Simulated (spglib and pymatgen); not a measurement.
DyAgSe2: one structure

Given:

```
CELL_PARAMETERS angstrom
      4.23461     0.00000     0.00000
      0.00000     6.79663     0.00000
      0.00000     0.00000    13.76183
ATOMIC_POSITIONS crystal
  Dy 0.27266 0.70660 0.62743
  Dy 0.22734 0.29340 0.12743
  Dy 0.77266 0.79340 0.37257
  Dy 0.72734 0.20660 0.87257
  Ag 0.50297 0.70568 0.87380
  Ag 0.99703 0.29432 0.37380
  Ag 0.00297 0.79432 0.12620
  Ag 0.49703 0.20568 0.62620
  Se 0.77132 0.91064 0.72614
  Se 0.72868 0.08936 0.22614
  Se 0.27132 0.58936 0.27386
  Se 0.22868 0.41064 0.77386
  Se 0.76710 0.50874 0.52623
  Se 0.73290 0.49126 0.02623
  Se 0.26710 0.99126 0.47377
  Se 0.23290 0.00874 0.97377
```

Q: What is the symmetry of this crystal? Give space group, standard cell and sites.

A: Orthorhombic, point group 222, Pearson symbol oP16; the primitive cell holds 16 atoms. Sites, in one of the equivalent choices of origin:

Space group P2₁2₁2₁ (No. 19); a = 4.235 Å, b = 6.797 Å, c = 13.762 Å, α = β = γ = 90.00°

```json
[
 {"atom": "Dy", "site": "4a", "symmetry": "1", "x": "0.2273", "y": "0.2934", "z": "0.1274"},
 {"atom": "Ag", "site": "4a", "symmetry": "1", "x": "0.0030", "y": "0.7943", "z": "0.1262"},
 {"atom": "Se", "site": "4a", "symmetry": "1", "x": "0.7287", "y": "0.0894", "z": "0.2261"},
 {"atom": "Se", "site": "4a", "symmetry": "1", "x": "0.2329", "y": "0.0087", "z": "0.9738"}
]
```

Structure: Materials Project mp-1181462, relaxed with DFT. Analysis: spglib and pymatgen, 0.01 Å.
